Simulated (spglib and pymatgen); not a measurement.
## Rb2LuCl5 in Pnma

Space group Pnma (No. 62); a = 9.2984 Å, b = 7.2432 Å, c = 14.6585 Å, α = β = γ = 90.00°

```
atom  site  symmetry       x       y       z
----  ----  --------  ------  ------  ------
Rb      4c       .m.  0.1688  0.2500  0.4157
Rb      4c       .m.  0.0319  0.7500  0.2085
Lu      4c       .m.  0.1857  0.2500  0.0627
Cl      4c       .m.  0.0324  0.2500  0.2049
Cl      8d         1  0.1537  0.0062  0.6135
Cl      4c       .m.  0.2166  0.7500  0.3981
Cl      4a        -1  0.0000  0.0000  0.0000
```

### Question
Generate every atomic position in the conventional cell.

### Answer
32 atoms, in fractional coordinates:

```tsv
atom	x	y	z
Rb	0.1688	0.2500	0.4157
Rb	0.3312	0.7500	0.9157
Rb	0.6688	0.2500	0.0843
Rb	0.8312	0.7500	0.5843
Rb	0.0319	0.7500	0.2085
Rb	0.4681	0.2500	0.7085
Rb	0.5319	0.7500	0.2915
Rb	0.9681	0.2500	0.7915
Lu	0.1857	0.2500	0.0627
Lu	0.3143	0.7500	0.5627
Lu	0.6857	0.2500	0.4373
Lu	0.8143	0.7500	0.9373
Cl	0.0324	0.2500	0.2049
Cl	0.4676	0.7500	0.7049
Cl	0.5324	0.2500	0.2951
Cl	0.9676	0.7500	0.7951
Cl	0.1537	0.0062	0.6135
Cl	0.1537	0.4938	0.6135
Cl	0.3463	0.5062	0.1135
Cl	0.3463	0.9938	0.1135
Cl	0.6537	0.0062	0.8865
Cl	0.6537	0.4938	0.8865
Cl	0.8463	0.5062	0.3865
Cl	0.8463	0.9938	0.3865
Cl	0.2166	0.7500	0.3981
Cl	0.2834	0.2500	0.8981
Cl	0.7166	0.7500	0.1019
Cl	0.7834	0.2500	0.6019
Cl	0.0000	0.0000	0.0000
Cl	0.0000	0.5000	0.0000
Cl	0.5000	0.0000	0.5000
Cl	0.5000	0.5000	0.5000
```

Structure: Materials Project mp-1209613, relaxed with DFT. Worked out with spglib and pymatgen to 0.01 Å.
